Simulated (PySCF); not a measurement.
C2HF4, multiplicity 2. Atoms are numbered in the order given.

```xyz
7

F      1.1933    -1.3575    -0.3686
C      0.7169    -0.1210    -0.3533
F      1.3802     0.6536     0.4843
C     -0.7841    -0.0345    -0.2781
F     -1.2165    -0.3356     0.9780
F     -1.1740     1.2256    -0.5629
H     -1.2441    -0.7425    -0.9887
```
Charge 0, spin multiplicity 2.

Coordinates come from a B3LYP-D3(BJ)/def2-SVP optimisation. The isomer is the one that the SMILES or the coordinates give; other isomers of the formula were not compared. Other conformers were not sampled.

All values below come from B3LYP-D3(BJ)/def2-SVP (PySCF).

No scaling factor is applied to the harmonic values.

```json
[
 {"mode": "1", "ν (cm⁻¹)": "63", "IR (km/mol)": "0.9", "moving atoms (share of kinetic energy)": "F 97 %"},
 {"mode": "2", "ν (cm⁻¹)": "213", "IR (km/mol)": "2.9", "moving atoms (share of kinetic energy)": "F 89 %, C 10 %"},
 {"mode": "3", "ν (cm⁻¹)": "232", "IR (km/mol)": "4.7", "moving atoms (share of kinetic energy)": "F 89 %, C 9 %"},
 {"mode": "4", "ν (cm⁻¹)": "412", "IR (km/mol)": "2.0", "moving atoms (share of kinetic energy)": "F 90 %, C 9 %"},
 {"mode": "5", "ν (cm⁻¹)": "545", "IR (km/mol)": "15.1", "moving atoms (share of kinetic energy)": "F 81 %, C 16 %"},
 {"mode": "6", "ν (cm⁻¹)": "605", "IR (km/mol)": "3.3", "moving atoms (share of kinetic energy)": "F 70 %, C 29 %"},
 {"mode": "7", "ν (cm⁻¹)": "742", "IR (km/mol)": "22.0", "moving atoms (share of kinetic energy)": "C 69 %, F 29 %"},
 {"mode": "8", "ν (cm⁻¹)": "885", "IR (km/mol)": "63.0", "moving atoms (share of kinetic energy)": "C 53 %, F 33 %, H 14 %"},
 {"mode": "9", "ν (cm⁻¹)": "1091", "IR (km/mol)": "168.3", "moving atoms (share of kinetic energy)": "C 59 %, F 35 %"},
 {"mode": "10", "ν (cm⁻¹)": "1160", "IR (km/mol)": "134.7", "moving atoms (share of kinetic energy)": "C 52 %, F 34 %, H 14 %"},
 {"mode": "11", "ν (cm⁻¹)": "1267", "IR (km/mol)": "199.9", "moving atoms (share of kinetic energy)": "C 55 %, F 24 %, H 21 %"},
 {"mode": "12", "ν (cm⁻¹)": "1354", "IR (km/mol)": "138.2", "moving atoms (share of kinetic energy)": "C 62 %, H 20 %, F 18 %"},
 {"mode": "13", "ν (cm⁻¹)": "1378", "IR (km/mol)": "30.4", "moving atoms (share of kinetic energy)": "H 82 %, C 16 %"},
 {"mode": "14", "ν (cm⁻¹)": "1449", "IR (km/mol)": "10.1", "moving atoms (share of kinetic energy)": "C 60 %, H 33 %"},
 {"mode": "15", "ν (cm⁻¹)": "3086", "IR (km/mol)": "27.3", "moving atoms (share of kinetic energy)": "H 92 %, C 8 %"}
]
```
